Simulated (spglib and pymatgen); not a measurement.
A powder of Mg3Al9FeSi5 is hexagonal.

Simulated powder pattern, Mo Kα, λ = 0.71073 Å (kinematic, ideal powder, no thermal factors, no anomalous dispersion; the 18 strongest lines at most, above 1 %, up to 2θ = 45°):

```
2θ (°)  I/Imax (%)
------  ----------
5.18            23
7.09            19
8.78            13
12.30           11
12.57           13
16.11           80
17.62          100
18.84           34
20.81           32
21.39           45
21.54           53
24.53           10
28.21           15
30.02           29
32.93          9.6
33.04           32
34.66           10
39.28          8.8
```

Q: Index the lines and give the lattice centring and cell parameters.

A: Centring P, a = b = 6.634 Å, c = 7.869 Å, α = β = 90.00°, γ = 120.00°. Lines: 5.18° (0001), 7.09° (1 0 -1 0), 8.78° (1 0 -1 1), 12.30° (1 1 -2 0), 12.57° (1 0 -1 2), 16.11° (1 1 -2 2), 17.62° (2 0 -2 2), 18.84° (2 1 -3 0), 20.81° (0004), 21.39° (3 0 -3 0), 21.54° (2 1 -3 2), 24.53° (2 1 -3 3), 28.21° (2 1 -3 4), 30.02° (3 0 -3 4), 32.93° (4 1 -5 0), 33.04° (3 2 -5 2), 34.66° (2 0 -2 6), 39.28° (4 1 -5 4). The structure behind the pattern has space group P-62m (No. 189); the lines alone need not fix it.

The structure is the DFT-relaxed one (GGA, GGA+U or r2SCAN) of Materials Project entry mp-7062. By spglib and pymatgen, symprec 0.01 Å.
